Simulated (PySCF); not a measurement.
C4H4OSi, SMILES C#C[SiH](O)C#C. Geometry: TPSSh-D3(BJ)/def2-SVP. The structure was generated by enumeration, and PubChem lists no compound with its InChIKey, so it may never have been made. One conformer was computed; it need not be the lowest.

All values below come from TPSSh-D3(BJ)/def2-SVP run with PySCF.

Harmonic wavenumbers (cm⁻¹): 93, 138, 146, 222, 249, 358, 386, 415, 595, 664, 728, 729, 741, 741, 791, 824, 886, 915, 2135, 2135, 2327, 3456, 3456, 3834. Rotational constants (GHz): 3.829, 2.137, 1.495; symmetry number 1.

Problem. Work out the zero-point energy and the ideal-gas rigid-rotor harmonic-oscillator thermochemistry at 298.15 K and 1 atm.

Solution. ZPE = ½ Σ hcν = ½ × 26964 cm⁻¹ = 161.28 kJ/mol. H − E(el) = 184.32 kJ/mol. Entropy in J/(mol K): translation 165.69, rotation 115.75, vibration 77.19, total 358.64. G − E(el) = 77.39 kJ/mol. Cp = 121.70 J/(mol K). Modes under 150 cm⁻¹ make the vibrational entropy uncertain.
